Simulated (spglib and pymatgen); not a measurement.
**CsTlF4: a form to analyse**

```cif
data_Cs4F16Tl4
_chemical_formula_sum 'Cs4 Tl4 F16'
_space_group_name_H-M_alt 'Pbcm'
_space_group_IT_number 57
_space_group_name_Hall '-P 2c 2b'
_cell_length_a 6.56441
_cell_length_b 8.45824
_cell_length_c 8.54159
_cell_angle_alpha 90.000
_cell_angle_beta 90.000
_cell_angle_gamma 90.000
loop_
_atom_site_label
_atom_site_type_symbol
_atom_site_symmetry_multiplicity
_atom_site_Wyckoff_symbol
_atom_site_fract_x
_atom_site_fract_y
_atom_site_fract_z
_atom_site_occupancy
Cs1 Cs 4 d 0.51658 0.30223 0.25000 1
Tl1 Tl 4 a 0.00000 0.00000 0.00000 1
F1 F 8 e 0.29448 0.06758 0.05633 1
F2 F 4 d 0.09752 0.47982 0.25000 1
F3 F 4 c 0.11794 0.75000 0.00000 1
```

Question: Which lines does a powder of this crystal give with Cu Kα radiation (λ = 1.54184 Å)?

Answer: Simulated powder pattern, Cu Kα, λ = 1.54184 Å (kinematic, ideal powder, no thermal factors, no anomalous dispersion; the 30 strongest lines at most, above 1 %, up to 2θ = 90°):

| 2θ (°) | I/Imax (%) | hkl |
|---|---|---|
| 13.49 | 16 | (100) |
| 20.80 | 7.7 | (002) |
| 21.01 | 11 | (020) |
| 23.47 | 6.2 | (021) |
| 24.87 | 100 | (102) |
| 25.05 | 85 | (120) |
| 27.17 | 44 | (200)+(121) |
| 29.73 | 51 | (022) |
| 36.20 | 5.7 | (221) |
| 40.71 | 42 | (222) |
| 42.33 | 17 | (004) |
| 42.76 | 8.3 | (040) |
| 45.04 | 8.0 | (140) |
| 46.35 | 6.6 | (141) |
| 46.64 | 21 | (302) |
| 46.74 | 19 | (320) |
| 48.01 | 7.1 | (042)+(321) |
| 49.81 | 28 | (124) |
| 50.10 | 17 | (142) |
| 51.02 | 15 | (204) |
| 51.40 | 8.3 | (240) |
| 56.04 | 11 | (242)+(400) |
| 61.74 | 5.7 | (044) |
| 64.72 | 15 | (422) |
| 64.87 | 13 | (324) |
| 65.12 | 7.1 | (342) |
| 67.30 | 6.9 | (106) |
| 68.71 | 6.9 | (244) |
| 71.99 | 5.9 | (162) |
| 76.31 | 8.2 | (226) |

The structure is the DFT-relaxed one (GGA, GGA+U or r2SCAN) of Materials Project entry mp-1541564. (spglib and pymatgen; tolerance 0.01 Å.)
